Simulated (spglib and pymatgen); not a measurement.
## CsNdS$_{2}$ in R-3m

Space group R-3m, hexagonal axes (No. 166); a = 4.2321 Å, b = 4.2321 Å, c = 24.3427 Å, α = 90.00°, β = 90.00°, γ = 120.00°

```tsv
atom	site	symmetry	x	y	z
Cs	3a	-3m	0.0000	0.0000	0.0000
Nd	3b	-3m	0.0000	0.0000	0.5000
S	6c	3m	0.0000	0.0000	0.2290
```

In the conventional cell, repeated periodically, the Nd atom at (0.0000, 0.0000, 0.5000) of the first cell is removed; no atom relaxes.

Task: Give the symmetry of the changed crystal and its independent sites.

Result: Trigonal, point group -3m (order 12, from 12), Pearson symbol hP11. Sites in one of the equivalent settings:

Space group P-3m1 (No. 164); a = 4.2321 Å, b = 4.2321 Å, c = 24.3427 Å, α = 90.00°, β = 90.00°, γ = 120.00°

| atom | site | symmetry | x | y | z |
|---|---|---|---|---|---|
| Cs | 1a | -3m. | 0.0000 | 0.0000 | 0.0000 |
| Nd | 2d | 3m. | 0.3333 | 0.6667 | 0.1667 |
| S | 2c | 3m. | 0.0000 | 0.0000 | 0.2290 |
| S | 2d | 3m. | 0.6667 | 0.3333 | 0.1044 |
| Cs | 2d | 3m. | 0.6667 | 0.3333 | 0.3333 |
| S | 2d | 3m. | 0.3333 | 0.6667 | 0.4377 |

Structure: Materials Project mp-9081, relaxed with DFT. By spglib and pymatgen, symprec 0.01 Å.
